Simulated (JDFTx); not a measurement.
System: YPb3(100) (Pm-3m bulk; lattice of mp-20291, not re-optimised at this level), 1x1 cell of 6 atoms in 3 planes (Pb/Y outermost, slab composition Y2Pb4), area 23.64 Å² a face, 4.9 Å between the outermost planes in a cell 20.9 Å high; k mesh 4×4×1, Fermi width 0.01 Ha, no spin polarisation. Whether this polymorph is the ambient one wasn't checked.

All numbers are PBE, GBRV ultrasoft potentials, plane waves to 20/100 Ha results from a modified build of JDFTx, not measurements. Vacuum. The outer atoms relax from bulk positions, keeping the cell's symmetry; the lattice is not PBE's own optimum in this code, and that strain can shift the moves by a few hundredths of an ångström. Input:

```
lattice \
  9.1886987947 0.0000000000 0.0000000000 \
  0.0000000000 9.1886987947 0.0000000000 \
  0.0000000000 0.0000000000 39.4952760047
coords-type Lattice
ion Pb 0.5000000000 0.5000000000 -0.1163265550 1
ion Pb 0.5000000000 0.0000000000 0.0000000000 0
ion Pb 0.0000000000 0.5000000000 0.0000000000 0
ion Pb 0.5000000000 0.5000000000 0.1163265550 1
ion Y 0.0000000000 0.0000000000 -0.1163265550 1
ion Y 0.0000000000 0.0000000000 0.1163265550 1
ion-species pseudo/pb_pbe_v1.upf
ion-species pseudo/y_pbe_v1.4.upf
elec-cutoff 20 100
elec-ex-corr gga-PBE
coulomb-interaction Slab 001
coulomb-truncation-embed 0 0 0
kpoint-folding 4 4 1
elec-smearing Fermi 0.01
lcao-params 10
elec-n-bands 52
electronic-scf nIterations 100 energyDiffThreshold 1e-07
ionic-minimize nIterations 10 energyDiffThreshold 1e-5 knormThreshold 4e-4
dump-name vac.$VAR
dump End State Ecomponents EigStats BandEigs Forces ElecDensity IonicPositions Fillings Kpoints Dtot
```

### Question
How far do the free atoms of the upper face move along the normal, and how much energy is released?

### Answer
Pb (atom 4) 0.17 Å, Y (atom 6) -0.28 Å (positive: outward). The free energy falls by 0.389 eV per cell, 132 mJ/m².
